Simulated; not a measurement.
# RbNbTe3 (built on the sites of a database entry of RbNbO3): a soft mode frozen in, part 2 of 3

Wanted: the energy along a soft mode of RbNbTe3 (built on the sites of a database entry of RbNbO3) and the structure at the end.

DFT PBEsol, scalar-relativistic, plane waves, norm-conserving pseudopotentials.

So far. Step 4 (The mode frozen in, largest atomic shift 0.14 Å): The run ends at a pressure of -0.03 GPa, with forces up to 0.039 eV/Å. Step 5 (Energy along the mode, all amplitudes (two of the runs …): The lowest of the steps tried is at 0.14 Å, 0.755 meV/atom below the parent; the bottom of the well need not coincide with a step.

The structure was built from a prototype and need not be the compound's stable phase.

### Step 6. Relaxing from the distorted cell

Starting from the lowest point found, all atoms and the cell are let go, so that strain and other modes of the same symmetry can join in.

input.yaml reads:

```yaml
crystal:
  lattice:
    - [5.3549260152, 0.0, 0.0]
    - [0.0, 5.3549260152, 0.0]
    - [0.0, 0.0, 5.7725069793]
  atoms:
    - { symbol: Rb, position: [0.000161669, 0.000161669, 0.0254931724] }
    - { symbol: Nb, position: [0.4841648059, 0.4841648059, 0.3993710969] }
    - { symbol: Te, position: [0.4910854027, 0.4910854027, 0.9610227426] }
    - { symbol: Te, position: [0.5256072422, -0.0052712271, 0.5192564941] }
    - { symbol: Te, position: [-0.0052712271, 0.5256072422, 0.5192564941] }
kpoints:
  mp_grid: { grid: [8, 8, 6] }
hamiltonian:
  xc: pbesol
  pseudopotentials: { kind: nc }
scf:
  occupations: { method: methfessel_paxton, width: 0.2 }
output:
  forces: true
  stress: true
  eigenvalues: true
relax:
  adjacent_minimum: "off"
  f_tol: 0.002
  max_steps: 120
  cell: { stress_tol: 0.03 }
```

Started as:

```
$ dft run input.yaml --threads 8 --pin off --max-ram 14336MiB --backend cpu --events-out ev --progress --plain --runs-dir out
```

Numbers of over 12 decimals in the logs are rounded to 6 here.

What it wrote:

```text
[...]
Crystal: 5 atoms, lattice volume = 165.528 Å³
Basis set: ecut = 1120 eV, 14111 PW (Γ), exchange–correlation on 120×120×128 points (8 copies of the dense FFT grid, shifted against one another)
Bands: 42, of which v1, the nominal top of the filled ones, is band 35 counted from 1 (34 counted from 0)
Symmetry: 2 space group operations
[...]
k-points: 114 of 384 (time reversal used)
[...]
SCF iter   1: F=—  HF=-10972.584780 eV  |F-HF|=—  |Δ(HF+E_count)|=         —  Δρ=3.39e-2  dr2=3.37e0  ethr=3.10e-3  ⟨swp⟩=8.9  Hψ=20761  notcnv=0
[...]
SCF iter  11: F=-10971.404615 eV  HF=-10971.404615 eV  |F-HF|=4.92e-9  |Δ(HF+E_count)|=   6.18e-9  S|Δr|=    0.00e0  Δρ=2.59e-6  dr2=2.36e-8  ethr=1.43e-10  ⟨swp⟩=12.9  Hψ=26254  notcnv=0
SCF 1 converged in 11 iterations: F = -10971.404615 eV  dr2 = 2.36e-8
relax step   1: F+E_penalty+E_count = -10971.40461546 eV  Δ(F+E_penalty+E_count) = +0.000e0 eV  max|allowed force component| = 3.880e-2 eV/Å  Δτ_max = 0.0000 Å  P = -0.030 GPa  Ω = 165.528 Å³  (11 SCF iters, dr2 threshold 1.00e-7 eV, accepted)
Crystal: 5 atoms, lattice volume = 165.068 Å³
Basis set: ecut = 1120 eV, 14091 PW (Γ), exchange–correlation on 120×120×128 points (8 copies of the dense FFT grid, shifted against one another)
[...]
iter 1 solved again at ethr=1.42e-6 eV; its pass at ethr=3.10e-3 eV (dr2=9.94e-4 eV) is discarded
[...]
SCF iter   5: F=-10971.407269 eV  HF=-10971.407269 eV  |F-HF|=3.58e-8  |Δ(HF+E_count)|=   6.72e-8  S|Δr|=    0.00e0  Δρ=6.73e-6  dr2=4.89e-8  ethr=3.10e-10  ⟨swp⟩=9.7  Hψ=25307  notcnv=0
SCF 2 converged in 5 iterations: F = -10971.407269 eV  dr2 = 4.89e-8
relax step   2: F+E_penalty+E_count = -10971.40726925 eV  Δ(F+E_penalty+E_count) = -2.654e-3 eV  max|allowed force component| = 4.573e-2 eV/Å  Δτ_max = 0.0117 Å  P = -0.015 GPa  Ω = 165.068 Å³  energy of the carried Pulay correction = +5.896e-5 eV  (5 SCF iters, dr2 threshold 2.17e-7 eV, accepted)
Crystal: 5 atoms, lattice volume = 164.964 Å³
Basis set: ecut = 1120 eV, 14065 PW (Γ), exchange–correlation on 120×120×128 points (8 copies of the dense FFT grid, shifted against one another)
[...]
SCF iter   5: F=-10971.409124 eV  HF=-10971.409124 eV  |F-HF|=6.47e-8  |Δ(HF+E_count)|=   1.19e-7  S|Δr|=    0.00e0  Δρ=8.64e-6  dr2=9.39e-8  ethr=1.87e-10  ⟨swp⟩=10.8  Hψ=28069  notcnv=0
SCF 3 converged in 5 iterations: F = -10971.409124 eV  dr2 = 9.39e-8
relax step   3: F+E_penalty+E_count = -10971.40912362 eV  Δ(F+E_penalty+E_count) = -1.854e-3 eV  max|allowed force component| = 3.475e-2 eV/Å  Δτ_max = 0.0134 Å  P = +0.054 GPa  Ω = 164.964 Å³  energy of the carried Pulay correction = +7.229e-5 eV  (5 SCF iters, dr2 threshold 1.31e-7 eV, accepted)
[... from here on, the SCF cycles and remarks between the steps are left out ...]
relax step   4: F+E_penalty+E_count = -10971.40976877 eV  Δ(F+E_penalty+E_count) = -6.452e-4 eV  max|allowed force component| = 3.866e-2 eV/Å  Δτ_max = 0.0171 Å  P = +0.000 GPa  Ω = 165.089 Å³  energy of the carried Pulay correction = +5.629e-5 eV  (6 SCF iters, dr2 threshold 7.55e-8 eV, accepted)
relax step   5: F+E_penalty+E_count = -10971.41020164 eV  Δ(F+E_penalty+E_count) = -4.329e-4 eV  max|allowed force component| = 1.222e-2 eV/Å  Δτ_max = 0.0130 Å  P = -0.006 GPa  Ω = 165.202 Å³  energy of the carried Pulay correction = +4.174e-5 eV  (5 SCF iters, dr2 threshold 9.34e-8 eV, accepted)
relax step   6: F+E_penalty+E_count = -10971.41024484 eV  Δ(F+E_penalty+E_count) = -4.320e-5 eV  max|allowed force component| = 6.093e-3 eV/Å  Δτ_max = 0.0070 Å  P = -0.005 GPa  Ω = 165.129 Å³  energy of the carried Pulay correction = +5.118e-5 eV  (5 SCF iters, dr2 threshold 9.33e-9 eV, accepted)
relax step   7: F+E_penalty+E_count = -10971.41028592 eV  Δ(F+E_penalty+E_count) = -4.109e-5 eV  max|allowed force component| = 2.126e-3 eV/Å  Δτ_max = 0.0035 Å  P = -0.000 GPa  Ω = 165.099 Å³  energy of the carried Pulay correction = +5.501e-5 eV  (5 SCF iters, dr2 threshold 2.32e-9 eV, accepted)
relax step   8: F+E_penalty+E_count = -10971.41031516 eV  Δ(F+E_penalty+E_count) = -2.923e-5 eV  max|allowed force component| = 3.425e-3 eV/Å  Δτ_max = 0.0012 Å  P = -0.005 GPa  Ω = 165.072 Å³  energy of the carried Pulay correction = +5.851e-5 eV  (6 SCF iters, dr2 threshold 2.83e-10 eV, accepted)
relax step   9: F+E_penalty+E_count = -10971.41051286 eV  Δ(F+E_penalty+E_count) = -1.977e-4 eV  max|allowed force component| = 9.969e-3 eV/Å  Δτ_max = 0.0110 Å  P = -0.013 GPa  Ω = 164.674 Å³  energy of the carried Pulay correction = +1.096e-4 eV  (7 SCF iters, dr2 threshold 7.33e-10 eV, accepted)
relax step  10: F+E_penalty+E_count = -10971.41057907 eV  Δ(F+E_penalty+E_count) = -6.621e-5 eV  max|allowed force component| = 4.378e-3 eV/Å  Δτ_max = 0.0046 Å  P = -0.005 GPa  Ω = 164.484 Å³  energy of the carried Pulay correction = +1.341e-4 eV  (6 SCF iters, dr2 threshold 6.21e-9 eV, accepted)
relax step  11: F+E_penalty+E_count = -10971.41058808 eV  Δ(F+E_penalty+E_count) = -9.013e-6 eV  max|allowed force component| = 9.264e-3 eV/Å  Δτ_max = 0.0022 Å  P = -0.006 GPa  Ω = 164.463 Å³  energy of the carried Pulay correction = +1.369e-4 eV  (6 SCF iters, dr2 threshold 1.20e-9 eV, accepted)
relax step  12: F+E_penalty+E_count = -10971.41060171 eV  Δ(F+E_penalty+E_count) = -1.363e-5 eV  max|allowed force component| = 6.063e-4 eV/Å  Δτ_max = 0.0013 Å  P = +0.001 GPa  Ω = 164.453 Å³  energy of the carried Pulay correction = +1.381e-4 eV  (4 SCF iters, dr2 threshold 5.36e-9 eV, accepted)
[...]
SCF iter   1: F=—  HF=-10971.410472 eV  |F-HF|=—  |Δ(HF+E_count)|=         —  Δρ=3.37e-5  dr2=1.01e-7  ethr=1.05e-6  ⟨swp⟩=4.2  Hψ=35584  notcnv=0
eigensolver tolerance schedule: the retry pair's looser diagonalisation over-reported the residual by 7252.75 of it (diagonalisation noise at an unbounded share of the residual, at the tolerance the schedule requests for it); recorded, not acted on — ethr = c·dr2/N_el stays at c = 1.0e-1
[...]
SCF iter   2: F=—  HF=-10971.410527 eV  |F-HF|=—  |Δ(HF+E_count)|=   5.55e-5  S|Δr|=    0.00e0  Δρ=4.05e-6  dr2=1.81e-8  ethr=1.45e-10  ⟨swp⟩=3.9  Hψ=14929  notcnv=0
[...]
SCF iter   6: F=-10971.410527 eV  HF=-10971.410527 eV  |F-HF|=3.64e-12  |Δ(HF+E_count)|=  7.28e-12  S|Δr|=    0.00e0  Δρ=4.85e-8  dr2=2.91e-12  ethr=1.00e-12  ⟨swp⟩=11.6  Hψ=29046  notcnv=0
SCF 13 converged in 6 iterations: F = -10971.410527 eV  dr2 = 2.91e-12
relax step  13: F+E_penalty+E_count = -10971.41052727 eV  Δ(F+E_penalty+E_count) = +7.444e-5 eV  max|allowed force component| = 6.109e-4 eV/Å  Δτ_max = 0.0000 Å  P = -0.000 GPa  Ω = 164.453 Å³  stress off target by 4.88e-3 GPa  SCF on the basis re-selected at this cell (its energy is not comparable with the rows above)  (6 SCF iters)
basis re-selected at this cell: Δ(F+E_penalty+E_count) = +7.444e-5 eV, ΔP = -0.001 GPa vs the last step (what re-selecting the basis moved, of the pressure what is left beyond the Pulay correction that the steps carried, after the strain that the cell walked since its last selection, with what the two solves' SCF thresholds leave and, on support functions, any second-order correction that the steps lacked; it is no m [...]
SCF converged after 6 iterations
[...]
Free energy (F): -10971.410527 eV
[...]
Internal energy: -10971.408441 eV  (E = F + TS)
E sigma→0 (E₀):  -10971.410006 eV
Entropy (-TS):   -0.002086 eV (-0.417 meV/atom)
Fermi energy:    8.710462 eV
[...]
--- Forces (eV/Å), atoms counted from 1 ---
  atom   1  Rb    -0.00033641    -0.00033641    -0.00021111
  atom   2  Nb    -0.00018139    -0.00018139     0.00057037
  atom   3  Te     0.00027484     0.00027484    -0.00061076
  atom   4  Te     0.00020103     0.00004158     0.00012618
  atom   5  Te     0.00004158     0.00020103     0.00012618
  max |Σ_I F_I| component: 8.60e-7 eV/Å
--- Stress (GPa, compression-positive) ---
        0.000468      -0.000296       0.002857
       -0.000296       0.000468       0.002857
        0.002857       0.002857      -0.001653
  P = ⅓ Tr σ = -0.0002 GPa (-0.002 kbar)
--- Band table (eV; the first three rows and the last of 114) ---
  k-point 0: bands = [... 31 lower, 7.0370, 7.2758, 7.5841, 7.8355, 8.2555, 9.4780, 9.8034, 10.0331, ... 3 higher]
  k-point 1: bands = [... 31 lower, 6.9208, 7.0245, 7.4184, 7.9302, 8.3509, 9.8230, 9.8650, 10.2030, ... 3 higher]
  k-point 2: bands = [... 31 lower, 6.4850, 6.7025, 7.3765, 8.0885, 8.6254, 9.8759, 9.9419, 10.3928, ... 3 higher]
  k-point 113: bands = [... 31 lower, 5.5013, 8.4037, 8.7268, 9.2456, 9.3028, 9.4027, 9.4798, 11.5730, ... 3 higher]
--- Relaxed structure (12 steps of the walk, 12 accepted, 1 SCFs on fresh bases) ---
  F+E_penalty+E_count = -10971.41052727 eV   max|allowed force component| = 6.109e-4 eV/Å   (the final SCF, on the basis selected at the relaxed cell)
  cell:  # Å, volume = 164.4530 Å³
    - [5.368507, -0.00565416, 0.051977]
    - [-0.00565416, 5.368507, 0.051977]
    - [0.056030, 0.056030, 5.707134]
  atoms:
    - { symbol: Rb, position: [0.00329034, 0.00329034, 0.020565] }
    - { symbol: Nb, position: [0.477226, 0.477226, 0.402269] }
    - { symbol: Te, position: [0.490965, 0.490965, 0.957915] }
    - { symbol: Te, position: [0.532529, -0.00826166, 0.521826] }
    - { symbol: Te, position: [-0.00826166, 0.532529, 0.521826] }
```

Run time: 7.7 min. Hardware: 8 threads of Arm Neoverse V2, shared host; peak memory 2.7 GiB; 61 min of CPU time.

Relaxation path:

| step | energy less that of the first step (eV) | largest force component (eV/Å) | pressure (GPa) | volume (Å³) |
| --- | --- | --- | --- | --- |
| 1 | 0.0000 | 0.0388 | -0.03 | 165.53 |
| 2 | -0.0027 | 0.0457 | -0.01 | 165.07 |
| 3 | -0.0045 | 0.0348 | 0.05 | 164.96 |
| 4 | -0.0052 | 0.0387 | 0.00 | 165.09 |
| 5 | -0.0056 | 0.0122 | -0.01 | 165.20 |
| 6 | -0.0056 | 0.0061 | 0.00 | 165.13 |
| 7 | -0.0057 | 0.0021 | 0.00 | 165.10 |
| 8 | -0.0057 | 0.0034 | 0.00 | 165.07 |
| 9 | -0.0059 | 0.0100 | -0.01 | 164.67 |
| 10 | -0.0060 | 0.0044 | -0.01 | 164.48 |
| 11 | -0.0060 | 0.0093 | -0.01 | 164.46 |
| 12 | -0.0060 | 0.0006 | 0.00 | 164.45 |
| 13* | -0.0059 | 0.0006 | 0.00 | 164.45 |

Relaxation steps marked * repeat the geometry before them on a plane-wave basis chosen anew for their cell, so energy and pressure can jump there.

Forces are held to the 2 operations that the run works with; a distortion that breaks them can't arise in this run.

| cell as run | before | after | change |
| --- | --- | --- | --- |
| a (Å) | 5.355 | 5.369 | +0.3 % |
| b (Å) | 5.355 | 5.369 | +0.3 % |
| c (Å) | 5.773 | 5.708 | -1.1 % |
| α (°) | 90.00 | 88.88 | -1.2 % |
| β (°) | 90.00 | 88.88 | -1.2 % |
| γ (°) | 90.00 | 90.12 | +0.1 % |
| volume (Å³/atom) | 33.11 | 32.89 | -0.6 % |

The atoms that moved most (Å, as changes of fractional coordinates times the final cell):

| atom | dx | dy | dz | length |
| --- | --- | --- | --- | --- |
| Nb2 | -0.037 | -0.037 | 0.016 | 0.055 |
| Te5 | -0.016 | 0.037 | 0.015 | 0.043 |
| Te4 | 0.037 | -0.016 | 0.015 | 0.043 |
| Rb1 | 0.017 | 0.017 | -0.028 | 0.036 |
| Te3 | -0.001 | -0.001 | -0.018 | 0.018 |

Final coordinates:

```xyz
5
Lattice="5.3685 -0.0057 0.0520 -0.0057 5.3685 0.0520 0.0560 0.0560 5.7071" Properties=species:S:1:pos:R:3 pbc="T T T"
Rb    0.0188    0.0188    0.1177
Nb    2.5818    2.5818    2.3454
Te    2.6866    2.6866    5.5180
Te    2.8882   -0.0181    3.0054
Te   -0.0181    2.8882    3.0054
```

Numbers from this step:

```
pressure        : -2.39e-4 GPa
volume per atom : 32.89 Å³
```

The distorted start has space group Cm; the relaxation ends in Cm.

### Step 7. The new phase in its own primitive cell

The relaxed structure is symmetrised, reduced to its primitive cell and relaxed tightly, as its phonons need.

input.yaml, the sections that differ from step 6:

```yaml
crystal:
  lattice:
    - [3.7924654743, -3.800105472, 0.0]
    - [3.7924654743, 3.800105472, 0.0]
    - [-0.1574487341, 0.0, 5.7055120957]
  atoms:
    - { symbol: Rb, position: [0.9967096649, 0.9967096649, 0.0205649103] }
    - { symbol: Nb, position: [0.5227744551, 0.5227744551, 0.4022686471] }
    - { symbol: Te, position: [0.5090353223, 0.5090353223, 0.957915347] }
    - { symbol: Te, position: [0.4674710042, 0.0082616608, 0.5218255479] }
    - { symbol: Te, position: [0.0082616608, 0.4674710042, 0.5218255479] }
relax:
  adjacent_minimum: "off"
  f_tol: 0.001
  max_steps: 60
  cell: { stress_tol: 0.01 }
# kpoints, hamiltonian, scf, output: as in step 6
```

What it wrote:

```text
[...]
Crystal: 5 atoms, lattice volume = 164.453 Å³
Basis set: ecut = 1120 eV, 14047 PW (Γ), exchange–correlation on 120×120×128 points (8 copies of the dense FFT grid, shifted against one another)
Bands: 42, of which v1, the nominal top of the filled ones, is band 35 counted from 1 (34 counted from 0)
Symmetry: 2 space group operations
[...]
- [3.7924654743, -3.800105472, 0.0]
    - [3.7924654743, 3.800105472, 0.0]
    - [-0.1574487341, 0.0, 5.7055120957]
  atoms:
    - { symbol: Rb, position: [0.996710, 0.996710, 0.020565] }
    - { symbol: Nb, position: [0.5227744551, 0.5227744551, 0.4022686471] }
    - { symbol: Te, position: [0.5090353223, 0.5090353223, 0.957915] }
    - { symbol: Te, position: [0.4674710042, 0.00826166, 0.5218255479] }
    - { symbol: Te, position: [0.00826166, 0.4674710042, 0.5218255479] }
[key lines of the parts left out:]
SCF converged after 6 iterations
Free energy (F): -10971.410527 eV
Fermi energy:    8.710461 eV
P = ⅓ Tr σ = -0.0002 GPa (-0.002 kbar)
```

It took 84 s on 8 threads; peak memory 2.7 GiB; 11 min of CPU time.

Little changed from the start: no atom moved by 0.005 Å and no cell edge by 0.1 %.

This step gave:

| Property | Result |
| --- | --- |
| pressure | -2.41e-4 GPa |

The largest force component left is 0.62 meV/Å and the pressure is 0.000 GPa, within the tolerances set. The cell now holds 32.89 Å³/atom.

[end of part 2 of 3]

[Logs are printed without paths, hosts, clocks, repeated set-up lines and the standing remarks that a program may print on its own settings, such as how far it seeks lower states.]

[Hosts, paths, dates, database ids (printed as entryN), source tags and the programs' standing remarks are cut or masked in the printed files.]
